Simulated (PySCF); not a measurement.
PySCF input (BP86/6-31G* (5d)):

```python
from pyscf import gto, dft

mol = gto.M(
    atom='''
    Al   -0.00000000   -0.00000000   -0.65793774
    F     0.00000000    0.00000000    0.95035451
    ''',
    basis='6-31g*',
    charge=1,
    spin=1,
    symmetry='C2v',
    verbose=4,
)

mf = dft.UKS(mol, xc='bp86')
mf.grids.level = 3
mf.conv_tol = 1e-9
mf.max_cycle = 100
mf.max_memory = 1500
mf.kernel()
if not mf.converged:
    mf = mf.newton()
    mf.kernel(mf.make_rdm1())
mf.dip_moment()
```

From the last part of the output:

```

WARN: HOMO -0.232020984127904 >= LUMO -0.232020984127904

WARN: alpha-A1 HOMO -0.232020984127904 > system LUMO -0.232020984127904

WARN: beta-A1 LUMO -0.232020984127904 < system HOMO -0.232020984127904

cycle= 1 E= -341.858334924447  delta_E= 0.468  |g|= 0.497  |ddm|= 0.984
alpha HOMO (A1) = -0.43774838636556  LUMO (B1) = -0.324184937587998
beta  HOMO (B2) = -0.430765585525758  LUMO (A1) = -0.418038394182479
  HOMO = -0.430765585526  LUMO = -0.418038394182  gap/eV = 0.34632
cycle= 2 E= -338.917878405177  delta_E= 2.94  |g|= 2.62  |ddm|= 1.92
alpha HOMO (A1) = -0.543868588597185  LUMO (B1) = -0.355185160222603
beta  HOMO (B2) = -0.6178186749127  LUMO (A1) = -0.483243735504296
  HOMO = -0.543868588597  LUMO = -0.483243735504  gap/eV = 1.64969
cycle= 3 E= -341.966415333109  delta_E= -3.05  |g|= 0.132  |ddm|= 1.53
alpha HOMO (A1) = -0.544586580360672  LUMO (B2) = -0.350245502078064
beta  HOMO (B2) = -0.600827225929007  LUMO (A1) = -0.478294556916738
  HOMO = -0.544586580361  LUMO = -0.478294556917  gap/eV = 1.80390
cycle= 4 E= -341.970624480871  delta_E= -0.00421  |g|= 0.0452  |ddm|= 0.0745
alpha HOMO (A1) = -0.540185142724757  LUMO (B2) = -0.345627026186724
beta  HOMO (B1) = -0.61020032683288  LUMO (A1) = -0.473005868775176
  HOMO = -0.540185142725  LUMO = -0.473005868775  gap/eV = 1.82804
cycle= 5 E= -341.971631889225  delta_E= -0.00101  |g|= 0.00207  |ddm|= 0.0433
alpha HOMO (A1) = -0.539400216114853  LUMO (B2) = -0.344668969471849
beta  HOMO (B1) = -0.609480962325058  LUMO (A1) = -0.471304429938588
  HOMO = -0.539400216115  LUMO = -0.471304429939  gap/eV = 1.85298
cycle= 6 E= -341.971633783053  delta_E= -1.89e-06  |g|= 0.000707  |ddm|= 0.00301
alpha HOMO (A1) = -0.53944463214115  LUMO (B2) = -0.34469993666759
beta  HOMO (B1) = -0.609363836689122  LUMO (A1) = -0.471283002239165
  HOMO = -0.539444632141  LUMO = -0.471283002239  gap/eV = 1.85477
cycle= 7 E= -341.971634014502  delta_E= -2.31e-07  |g|= 0.000116  |ddm|= 0.000647
alpha HOMO (A1) = -0.539448432937819  LUMO (B1) = -0.344701376323886
beta  HOMO (B2) = -0.609332444948465  LUMO (A1) = -0.471280694069894
  HOMO = -0.539448432938  LUMO = -0.47128069407  gap/eV = 1.85494
cycle= 8 E= -341.97163402102  delta_E= -6.52e-09  |g|= 1.53e-05  |ddm|= 0.00012
alpha HOMO (A1) = -0.539449404962301  LUMO (B2) = -0.344701608684544
beta  HOMO (B1) = -0.60933463734632  LUMO (A1) = -0.471283375273063
  HOMO = -0.539449404962  LUMO = -0.471283375273  gap/eV = 1.85489
cycle= 9 E= -341.971634021169  delta_E= -1.49e-10  |g|= 2.7e-06  |ddm|= 2.19e-05
alpha HOMO (A1) = -0.539449163973642  LUMO (B2) = -0.344701238412686
beta  HOMO (B1) = -0.609336315451745  LUMO (A1) = -0.471283429596639
  HOMO = -0.539449163974  LUMO = -0.471283429597  gap/eV = 1.85488
Extra cycle  E= -341.971634021151  delta_E= 1.72e-11  |g|= 7.31e-06  |ddm|= 7.13e-06
converged SCF energy = -341.971634021151  <S^2> = 0.75114075  2S+1 = 2.0011404

WARN: System has nonzero charge 1; the dipole moment is origin-dependent.
Location of origin: [0. 0. 0.]

Dipole moment(X, Y, Z, Debye):  0.00000,  0.00000, -4.89466
```

The dipole moment of an ion depends on the origin.
